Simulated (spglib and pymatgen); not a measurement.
```
CELL_PARAMETERS angstrom
      5.33467     0.00000     0.00000
     -2.66734     4.61996     0.00000
      0.00000     0.00000     5.01212
ATOMIC_POSITIONS crystal
  Nb 0.00000 0.33418 0.75230
  Nb 0.00000 0.66582 0.24770
  Nb 0.66582 0.66582 0.75230
  Nb 0.33418 0.33418 0.24770
  Nb 0.33418 0.00000 0.75230
  Nb 0.66582 0.00000 0.24770
  N  0.66667 0.33333 0.50000
  N  0.33333 0.66667 0.50000
  N  0.00000 0.00000 0.00000
```

### Question
Compute the reciprocal basis b1, b2, b3 (a_i·b_j = 2π δ_ij).

### Answer
rows in 1/Å:
```
1.1778  0.6800  0.0000
0.0000  1.3600  0.0000
0.0000  0.0000  1.2536
```

Zone volume 2.008 Å⁻³.

### Question
How many irreducible k-points remain of a Γ-centred 7×7×7 mesh, with time reversal?

### Answer
44 of 343.

### Question
Which high-symmetry points and path would a band plot use?

### Answer
This is not unique; one that fits is the path of Hinuma et al. (seekpath, lattice type hP1): Γ–M, M–K, K–Γ, Γ–A, A–L, L–H, H–A, L–M, H–K, K–H_2.

```
point      k1      k2       k3
-----  ------  ------  -------
Γ      0.0000  0.0000   0.0000
M      0.5000  0.0000   0.0000
K      0.3333  0.3333   0.0000
A      0.0000  0.0000   0.5000
L      0.5000  0.0000   0.5000
H      0.3333  0.3333   0.5000
H_2    0.3333  0.3333  -0.5000
```

Coordinates from mp-1079585 of the Materials Project (computed, not measured). Analysis: spglib and pymatgen, 0.01 Å.
